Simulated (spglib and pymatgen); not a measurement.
Film: Y(GaFe)6, Immm (No. 71), a = 5.0505 Å, b = 8.5372 Å, c = 8.6893 Å, α = β = γ = 90.00°.

Substrate: Si, Fd-3m, origin choice 1 (No. 227), a = b = c = 5.4437 Å, α = β = γ = 90.00°; face (111).

Q: How well do low-index faces of Y(GaFe)6 match Si (111)? Give a small common cell within about 3 % in length and 1 % in angle.

A: This is not unique; one that fits is lattice matching after Zur and McGill, cells up to 250 Å², about 3 % in length and 1 % in angle, strain as put on the film; geometry alone, chemistry at the interface ignored.

```json
[
 {"film face": "(100)", "film meshes": "none", "substrate meshes": "–", "area (Å²)": "–", "side 1 (Å)": "–", "side 2 (Å)": "–", "angle (°)": "–", "strain 1 (%)": "–", "strain 2 (%)": "–"},
 {"film face": "(010)", "film meshes": "2", "substrate meshes": "7", "area (Å²)": "89.8", "side 1 (Å)": "10.18", "side 2 (Å)": "10.18", "angle (°)": "60.0", "strain 1 (%)": "+1.3", "strain 2 (%)": "+1.3"},
 {"film face": "(001)", "film meshes": "none", "substrate meshes": "–", "area (Å²)": "–", "side 1 (Å)": "–", "side 2 (Å)": "–", "angle (°)": "–", "strain 1 (%)": "–", "strain 2 (%)": "–"},
 {"film face": "(110)", "film meshes": "4", "substrate meshes": "14", "area (Å²)": "179.6", "side 1 (Å)": "10.18", "side 2 (Å)": "17.64", "angle (°)": "90.0", "strain 1 (%)": "+2.7", "strain 2 (%)": "+1.5"}
]
```

Si: Coordinates from mp-149 of the Materials Project (computed, not measured).

Structure: Materials Project mp-1104485, relaxed with DFT. (spglib and pymatgen; tolerance 0.01 Å.)
